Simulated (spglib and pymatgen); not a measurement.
**Yb6Fe23 in Fm-3m**

Space group Fm-3m (No. 225); a = 11.939 Å, b = 11.939 Å, c = 11.939 Å, α = 90.00°, β = 90.00°, γ = 90.00°

```csv
atom,site,symmetry,x,y,z
Yb,24e,4m.m,0.0000,0.0000,0.2114
Fe,32f,.3m,0.1758,0.1758,0.1758
Fe,24d,m.mm,0.0000,0.2500,0.2500
Fe,32f,.3m,0.3799,0.3799,0.3799
Fe,4b,m-3m,0.5000,0.5000,0.5000
```

**Question.** Do the factor-group analysis of the Γ-point phonons.

**Answer.** Point group m-3m, 29 atoms in the primitive cell, 87 modes. Γ = 3A1g + 3Eg + 3T1g + 5T2g + 3A2u + 3Eu + 10T1u + 5T2u. Acoustic: T1u. IR active: 9T1u. Raman active: 3A1g + 3Eg + 5T2g. Silent: 3T1g + 3A2u + 3Eu + 5T2u. (Labels as in phonopy's character tables, standard setting.)

Structure: Materials Project mp-669649, relaxed with DFT. Worked out with spglib and pymatgen to 0.01 Å.
